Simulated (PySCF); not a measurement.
Gas-phase reaction: 2 AlH(CH3)2 + 2 C2H5 ⇌ 2 Al(CH3)3 + C2H6

Method: PySCF energies plus ideal-gas RRHO corrections (1 bar). † marks an energy on the PBE0/def2-TZVP geometry and frequencies; other levels use their own. MP2 freezes the core. Open shells (unrestricted): C2H5 (multiplicity 2); the rest are closed-shell singlets. B3LYP is the form with VWN-RPA correlation. AlH(CH3)2: computed as isolated molecules; such fragments, hydroxides, amides, oligomers or adducts are transient or little studied in the gas. MP2 isn't extrapolated to the basis-set limit.

MP2/def2-TZVPP† gives ΔH°(298 K) = -469 kJ.

**Question.** What do PBE/def2-SVP, BLYP/def2-TZVP†, B3LYP/def2-TZVP† give?

**Answer.** PBE/def2-SVP: -433 kJ; BLYP/def2-TZVP†: -407 kJ; B3LYP/def2-TZVP†: -414 kJ. For scale, ΔH°(298 K) is -469 kJ at this level, -451 kJ at ωB97M-V/def2-TZVP†, and runs from -501 to -297 kJ over the 18 levels computed.
